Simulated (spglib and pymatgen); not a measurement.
## MnAu: a form to analyse

The cell below is in an arbitrary setting: basis, origin, orientation and order of atoms are not standard.

```
CELL_PARAMETERS angstrom
      0.00000     3.18872     0.00000
      0.00000    -3.18872     3.30986
      3.18872     3.18872    -3.30986
ATOMIC_POSITIONS crystal
  Au 0.13891 0.74613 0.51401
  Mn 0.13891 0.74613 0.01401
```

Problem. Determine the space group and list the independent atoms.

Solution. Tetragonal, point group 4/mmm, Pearson symbol tP2; the primitive cell holds 2 atoms. Sites, in one of the equivalent choices of origin:

Space group P4/mmm (No. 123); a = b = 3.189 Å, c = 3.310 Å, α = β = γ = 90.00°

| atom | site | symmetry | x | y | z |
|---|---|---|---|---|---|
| Mn | 1d | 4/mmm | 0.5000 | 0.5000 | 0.5000 |
| Au | 1a | 4/mmm | 0.0000 | 0.0000 | 0.0000 |

The structure is the DFT-relaxed one (GGA, GGA+U or r2SCAN) of Materials Project entry mp-12675. By spglib and pymatgen, symprec 0.01 Å.
